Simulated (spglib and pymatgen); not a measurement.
# LaWClO$_{4}$: one structure

Space group Pnma (No. 62); a = 19.541 Å, b = 6.058 Å, c = 3.940 Å, α = β = γ = 90.00°

```csv
atom,site,symmetry,x,y,z
La,4c,.m.,0.1029,0.2500,0.7444
W,4c,.m.,0.1795,0.7500,0.2088
Cl,4c,.m.,0.4878,0.2500,0.2526
O,8d,1,0.1338,0.0196,0.2452
O,4c,.m.,0.2286,0.2500,0.7461
O,4c,.m.,0.3252,0.2500,0.2346
```

Task: List the spots of the zero-order Laue zone for the beam along [211].

Result: one of each Friedel pair, out to 0.83 1/Å (kinematic intensities, thin crystal, no double diffraction; above 0.5 % of the strongest):

```tsv
hkl	g (1/Å)	d (Å)	I (%)
0 1 -1	0.303	3.303	100
1 -1 -1	0.307	3.256	2.3
1 0 -2	0.510	1.960	5.8
1 -3 1	0.559	1.789	1.0
2 -3 -1	0.566	1.767	11
0 2 -2	0.606	1.651	71
2 -4 0	0.668	1.497	1.5
1 1 -3	0.781	1.281	3.7
2 -1 -3	0.786	1.272	3.4
1 -4 2	0.834	1.198	2.2
```

The structure is the DFT-relaxed one (GGA, GGA+U or r2SCAN) of Materials Project entry mp-558773. Analysis: spglib and pymatgen, 0.01 Å.
